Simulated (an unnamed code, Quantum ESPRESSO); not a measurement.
# Ir(100) under a row of overlayers, part 5 of 9

Which overlayers raise and which lower the work function of Ir(100), and does electronegativity predict it?

Quantum ESPRESSO 7.5; plane-wave DFT, PBE, GBRV ultrasoft pseudopotentials; geometry by the unnamed code with PAW datasets.

So far. Step 6 (SCF with pw.x, O overlayer): The covered face stands at 6.87 eV against 5.56 eV when clean. Step 6 (SCF with pw.x, O overlayer): Inside the slab this potential holds the local part of the pseudopotentials, which can be repulsive at the nuclei; only its value in the vacuum has a meaning of its own.

## Step 7: Projected density of states, O overlayer

Input file O.pdos.in:

```
&projwfc
  prefix = 'O.esm'
  outdir = './out'
  filpdos = 'O.pdos'
  Emin = -14.215
  Emax = -2.215
  DeltaE = 0.1
  ngauss = 0
  degauss = 0.01
/
```

Launch:

```
> OMP_NUM_THREADS=1 mpirun -n 4 projwfc.x -in O.pdos.in > O.pdos.out
```

Numbers of over 12 decimals in the logs are rounded to 6 here.

What it wrote:

```text
[banner, memory and clock lines left out]
Program PROJWFC v.7.5 starts

          URL

     ./out/O.esm.save/

     IMPORTANT: XC functional enforced from input :
     Exchange-correlation= PBE
                           (   1   4   3   4   0   0   0)
     Any further DFT definition will be discarded
     Please, verify this is what you really want

     negative rho (up, down):  1.574E+00 0.000E+00

     Gaussian broadening (read from input): ngauss,degauss=   0    0.010000

     Calling projwave ....
     one sub-group per band group will be used

     linear algebra parallelized on   4 procs

  Problem Sizes
  natomwfc =           64
  nx       =           32
  nbnd     =           49
  nkstot   =           21
  npwx     =         1438
  nkb      =          118

     Atomic states used for projection
     (read from pseudopotential files):

     state #   1: atom   1 (Ir ), wfc  1 (l=1 m= 1)
     state #   2: atom   1 (Ir ), wfc  1 (l=1 m= 2)
     state #   3: atom   1 (Ir ), wfc  1 (l=1 m= 3)
     state #   4: atom   1 (Ir ), wfc  2 (l=2 m= 1)
     state #   5: atom   1 (Ir ), wfc  2 (l=2 m= 2)
     state #   6: atom   1 (Ir ), wfc  2 (l=2 m= 3)
     state #   7: atom   1 (Ir ), wfc  2 (l=2 m= 4)
     state #   8: atom   1 (Ir ), wfc  2 (l=2 m= 5)
     state #   9: atom   1 (Ir ), wfc  3 (l=0 m= 1)
     state #  10: atom   1 (Ir ), wfc  4 (l=1 m= 1)
     state #  11: atom   1 (Ir ), wfc  4 (l=1 m= 2)
     state #  12: atom   1 (Ir ), wfc  4 (l=1 m= 3)
     state #  13: atom   2 (Ir ), wfc  1 (l=1 m= 1)
     state #  14: atom   2 (Ir ), wfc  1 (l=1 m= 2)
     state #  15: atom   2 (Ir ), wfc  1 (l=1 m= 3)
     state #  16: atom   2 (Ir ), wfc  2 (l=2 m= 1)
     state #  17: atom   2 (Ir ), wfc  2 (l=2 m= 2)
     state #  18: atom   2 (Ir ), wfc  2 (l=2 m= 3)
     state #  19: atom   2 (Ir ), wfc  2 (l=2 m= 4)
     state #  20: atom   2 (Ir ), wfc  2 (l=2 m= 5)
     state #  21: atom   2 (Ir ), wfc  3 (l=0 m= 1)
     state #  22: atom   2 (Ir ), wfc  4 (l=1 m= 1)
     state #  23: atom   2 (Ir ), wfc  4 (l=1 m= 2)
     state #  24: atom   2 (Ir ), wfc  4 (l=1 m= 3)
     state #  25: atom   3 (Ir ), wfc  1 (l=1 m= 1)
     state #  26: atom   3 (Ir ), wfc  1 (l=1 m= 2)
     state #  27: atom   3 (Ir ), wfc  1 (l=1 m= 3)
     state #  28: atom   3 (Ir ), wfc  2 (l=2 m= 1)
     state #  29: atom   3 (Ir ), wfc  2 (l=2 m= 2)
     state #  30: atom   3 (Ir ), wfc  2 (l=2 m= 3)
     state #  31: atom   3 (Ir ), wfc  2 (l=2 m= 4)
     state #  32: atom   3 (Ir ), wfc  2 (l=2 m= 5)
     state #  33: atom   3 (Ir ), wfc  3 (l=0 m= 1)
     state #  34: atom   3 (Ir ), wfc  4 (l=1 m= 1)
     state #  35: atom   3 (Ir ), wfc  4 (l=1 m= 2)
     state #  36: atom   3 (Ir ), wfc  4 (l=1 m= 3)
     state #  37: atom   4 (Ir ), wfc  1 (l=1 m= 1)
     state #  38: atom   4 (Ir ), wfc  1 (l=1 m= 2)
     state #  39: atom   4 (Ir ), wfc  1 (l=1 m= 3)
     state #  40: atom   4 (Ir ), wfc  2 (l=2 m= 1)
     state #  41: atom   4 (Ir ), wfc  2 (l=2 m= 2)
     state #  42: atom   4 (Ir ), wfc  2 (l=2 m= 3)
     state #  43: atom   4 (Ir ), wfc  2 (l=2 m= 4)
     state #  44: atom   4 (Ir ), wfc  2 (l=2 m= 5)
     state #  45: atom   4 (Ir ), wfc  3 (l=0 m= 1)
     state #  46: atom   4 (Ir ), wfc  4 (l=1 m= 1)
     state #  47: atom   4 (Ir ), wfc  4 (l=1 m= 2)
     state #  48: atom   4 (Ir ), wfc  4 (l=1 m= 3)
     state #  49: atom   5 (Ir ), wfc  1 (l=1 m= 1)
     state #  50: atom   5 (Ir ), wfc  1 (l=1 m= 2)
     state #  51: atom   5 (Ir ), wfc  1 (l=1 m= 3)
     state #  52: atom   5 (Ir ), wfc  2 (l=2 m= 1)
     state #  53: atom   5 (Ir ), wfc  2 (l=2 m= 2)
     state #  54: atom   5 (Ir ), wfc  2 (l=2 m= 3)
     state #  55: atom   5 (Ir ), wfc  2 (l=2 m= 4)
     state #  56: atom   5 (Ir ), wfc  2 (l=2 m= 5)
     state #  57: atom   5 (Ir ), wfc  3 (l=0 m= 1)
     state #  58: atom   5 (Ir ), wfc  4 (l=1 m= 1)
     state #  59: atom   5 (Ir ), wfc  4 (l=1 m= 2)
     state #  60: atom   5 (Ir ), wfc  4 (l=1 m= 3)
     state #  61: atom   6 (O  ), wfc  1 (l=0 m= 1)
     state #  62: atom   6 (O  ), wfc  2 (l=1 m= 1)
     state #  63: atom   6 (O  ), wfc  2 (l=1 m= 2)
     state #  64: atom   6 (O  ), wfc  2 (l=1 m= 3)

[... projections of each state ...]
Lowdin Charges:

     Atom #   1: total charge =  14.9784, s =  0.4222,
     Atom #   1: total charge =  14.9784, p =  6.8350, pz=  2.2011, px=  2.3169, py=  2.3169,
     Atom #   1: total charge =  14.9784, d =  7.7212, dz2=  1.6505, dxz=  1.5301, dyz=  1.5301, dx2-y2=  1.4878, dxy=  1.5228,
     Atom #   2: total charge =  14.9912, s =  0.3285,
     Atom #   2: total charge =  14.9912, p =  7.0363, pz=  2.3678, px=  2.3342, py=  2.3342,
     Atom #   2: total charge =  14.9912, d =  7.6264, dz2=  1.6655, dxz=  1.4266, dyz=  1.4266, dx2-y2=  1.5010, dxy=  1.6068,
     Atom #   3: total charge =  15.0011, s =  0.3261,
     Atom #   3: total charge =  15.0011, p =  7.0140, pz=  2.3405, px=  2.3368, py=  2.3368,
     Atom #   3: total charge =  15.0011, d =  7.6610, dz2=  1.6167, dxz=  1.4760, dyz=  1.4760, dx2-y2=  1.4515, dxy=  1.6408,
     Atom #   4: total charge =  15.0048, s =  0.3296,
     Atom #   4: total charge =  15.0048, p =  7.0226, pz=  2.3504, px=  2.3361, py=  2.3361,
     Atom #   4: total charge =  15.0048, d =  7.6525, dz2=  1.6158, dxz=  1.4615, dyz=  1.4615, dx2-y2=  1.4759, dxy=  1.6377,
     Atom #   5: total charge =  14.6928, s =  0.3519,
     Atom #   5: total charge =  14.6928, p =  6.9065, pz=  2.2811, px=  2.3127, py=  2.3127,
     Atom #   5: total charge =  14.6928, d =  7.4343, dz2=  1.7343, dxz=  1.3707, dyz=  1.3707, dx2-y2=  1.5154, dxy=  1.4432,
     Atom #   6: total charge =   6.2348, s =  1.7457,
     Atom #   6: total charge =   6.2348, p =  4.4891, pz=  1.5718, px=  1.4586, py=  1.4586,
     Atom #   6: total charge =   6.2348, d =  0.0000, dz2=  0.0000, dxz=  0.0000, dyz=  0.0000, dx2-y2=  0.0000, dxy=  0.0000,
     Spilling Parameter:   0.0012

Note: The following floating-point exceptions are signalling: IEEE_DIVIDE_BY_ZERO IEEE_UNDERFLOW_FLAG IEEE_DENORMAL
Note: The following floating-point exceptions are signalling: IEEE_DIVIDE_BY_ZERO IEEE_UNDERFLOW_FLAG IEEE_DENORMAL
Note: The following floating-point exceptions are signalling: IEEE_DIVIDE_BY_ZERO IEEE_UNDERFLOW_FLAG IEEE_DENORMAL
Note: The following floating-point exceptions are signalling: IEEE_DIVIDE_BY_ZERO IEEE_UNDERFLOW_FLAG IEEE_DENORMAL
```

Read from the output:

| Item | Value |
| --- | --- |
| spilling of the projection | 0.0012 |

Projected DOS an atom over height of the atomic layer and energy from the Fermi level. Columns are the atomic layers from the bottom up.

Values in states/eV, 22 rows by 6 columns, each cell a mean:
```
1.37 1.52 1.37 1.37 1.51 0.74
1.50 1.15 1.16 1.38 2.07 0.88
1.31 0.89 0.86 0.84 1.35 0.52
1.95 1.21 0.93 0.69 0.95 0.57
1.80 0.81 1.03 0.78 0.91 0.49
2.03 1.02 1.27 1.14 0.99 0.49
1.35 0.78 0.91 0.85 0.74 0.35
1.66 1.04 1.19 1.49 0.97 0.53
1.89 0.75 0.75 0.93 0.61 0.35
1.20 1.22 1.19 1.16 1.10 0.43
1.62 1.88 1.83 1.47 0.96 0.53
1.16 1.35 1.86 1.52 1.14 0.77
1.01 1.00 1.25 1.28 1.13 1.00
0.80 1.00 1.14 1.16 1.16 0.85
1.09 1.41 1.13 1.42 1.18 0.85
0.65 0.98 0.83 1.12 1.18 0.82
0.75 1.66 0.90 1.03 1.04 0.61
0.68 1.50 1.09 1.03 0.95 0.45
0.56 1.44 1.28 1.09 0.96 0.44
0.27 0.85 0.97 1.16 1.23 0.57
0.17 0.58 0.83 0.96 1.17 0.50
0.08 0.21 0.25 0.33 0.41 0.19
```
Columns: height of the atomic layer (Å) from -4.45 to 4.45 (not evenly spaced); rows upwards: energy from the Fermi level (eV) from -8.00 to 1.00.

The atomic orbitals miss 0.1 % of the occupied states; for empty states the projections can miss much more.

## Step 8: Geometry from the unnamed code, S overlayer

Level of this step: plane-wave DFT, PBE, unnamed-code PAW (unnamed code).

System of this step: Ir(100), 5 layers, one monolayer of S on hollow sites. The cell holds 6 atoms: 5 Ir and 1 S. Its edges and angles: a = 2.715 Å, b = 2.715 Å, c = 26.680 Å, α = 90.0°, β = 90.0°, γ = 90.0°. It derives from Ir. Vacuum lies along c.

Input file input.yaml:

```yaml
crystal:
  lattice:
    - [2.7152900398, 0.0, 0.0]
    - [0.0, 2.7152900398, 0.0]
    - [0.0, 0.0, 26.68]
  atoms:
    - { symbol: Ir, position: [0.0, 0.0, 0.3110944528] }
    - { symbol: Ir, position: [0.5, 0.5, 0.3830584708] }
    - { symbol: Ir, position: [0.0, 0.0, 0.4550224888] }
    - { symbol: Ir, position: [0.5, 0.5, 0.5269865067] }
    - { symbol: Ir, position: [0.0, 0.0, 0.5989505247] }
    - { symbol: S, position: [0.5, 0.5, 0.6565937284] }
kpoints:
  mp_grid: { grid: [10, 10, 1] }
hamiltonian:
  xc: pbe
scf:
  occupations: { method: fermi_dirac, width: 0.1 }
  convergence: { dr2_threshold: 1.0e-08 }
efield:
  axis: 3
  dipole_correction: true
  ramp_position: 0.97
  ramp_width: 0.04
relax:
  f_tol: 0.01
  constraints: [{ sites: [0, 1, 2] }]
output:
  write_potential: true
  write_density: true
  volumetric_format: npy
```

Launch:

```
> dft run input.yaml --threads 4 --pin off --max-ram 8192MiB --backend cpu --events-out ev --progress --plain --runs-dir out
```

What it wrote:

```text
[...]
Crystal: 6 atoms, lattice volume = 196.706 Å³
Basis set: ecut = 420 eV, 3917 PW (Γ), exchange–correlation on 40×40×360 points (8 copies of the dense FFT grid, shifted against one another)
Bands: 55, of which v1, the nominal top of the filled ones, is band 46 counted from 1 (45 counted from 0)
Symmetry: 8 space group operations
[...]
atoms:
    - { symbol: Ir, position: [0.0, 0.0, 0.3110944528] }
    - { symbol: Ir, position: [0.500000, 0.500000, 0.3830584708] }
    - { symbol: Ir, position: [0.0, 0.0, 0.455022] }
    - { symbol: Ir, position: [0.500000, 0.500000, 0.528732] }
    - { symbol: Ir, position: [9.006685875886572e-18, 0, 0.603668] }
    - { symbol: S, position: [0.500000, 0.500000, 0.661501] }
[key lines of the parts left out:]
SCF converged after 6 iterations
Free energy (F): -60576.422906 eV
Fermi energy:    7.319608 eV
Dipole field:    D = 0.045221 V/Å  (p = 0.049158 e·Å, saw-weighted, corrected)
Work function:   Φ+ = 4.3320 eV   Φ− = 5.5385 eV
```

Wall time 19 s (4 threads); peak memory 0.64 GiB; 66 s of CPU time.

Relaxation path:

```csv
step,energy less that of the first step (eV),largest force component (eV/Å)
1,0.0000,0.5905
2,-0.0389,0.2148
3,-0.0500,0.0225
4,-0.0501,0.0014
```

Forces are held to the 8 operations that the run works with; a distortion that breaks them can't arise in this run.

The atoms that moved most (Å):

| atom | dx | dy | dz | length |
| --- | --- | --- | --- | --- |
| S6 | 0.000 | 0.000 | 0.131 | 0.131 |
| Ir5 | 0.000 | 0.000 | 0.126 | 0.126 |
| Ir4 | 0.000 | 0.000 | 0.047 | 0.047 |

Final coordinates:

```cif
data_structure
_symmetry_space_group_name_H-M 'P 1'
_symmetry_Int_Tables_number 1
_cell_length_a 2.7153
_cell_length_b 2.7153
_cell_length_c 26.6800
_cell_angle_alpha 90.000
_cell_angle_beta 90.000
_cell_angle_gamma 90.000
_cell_volume 196.71
loop_
_atom_site_label
_atom_site_type_symbol
_atom_site_fract_x
_atom_site_fract_y
_atom_site_fract_z
_atom_site_occupancy
Ir1 Ir 0.00000 0.00000 0.31109 1
Ir2 Ir 0.50000 0.50000 0.38306 1
Ir3 Ir 0.00000 0.00000 0.45502 1
Ir4 Ir 0.50000 0.50000 0.52873 1
Ir5 Ir 0.00000 0.00000 0.60367 1
S6 S 0.50000 0.50000 0.66150 1
```

The relaxation lowers the energy by 8 meV an atom. Held were the atoms numbered 1, 2 and 3; the forces quoted are those on the free ones.

This step gave:

```
free energy                     : -60576.4229 eV
energy at zero smearing         : -60576.3204 eV
smearing term TS                : 0.2051 eV
Fermi energy                    : 7.320 eV
work function of the upper face : 4.332 eV
work function of the lower face : 5.539 eV
dipole along the normal         : 0.04916 e·Å
```

[end of part 5 of 9]

[Logs are printed without paths, hosts, clocks, repeated set-up lines and the standing remarks that a program may print on its own settings, such as how far it seeks lower states.]

[Hosts, paths, dates, database ids (printed as entryN), source tags and the programs' standing remarks are cut or masked in the printed files.]

[Maps of the electrostatic potential energy from the unnamed code leave out the sawtooth potential of an applied field or a dipole correction, so their vacuum need not be flat; planar profiles and work functions include it.]
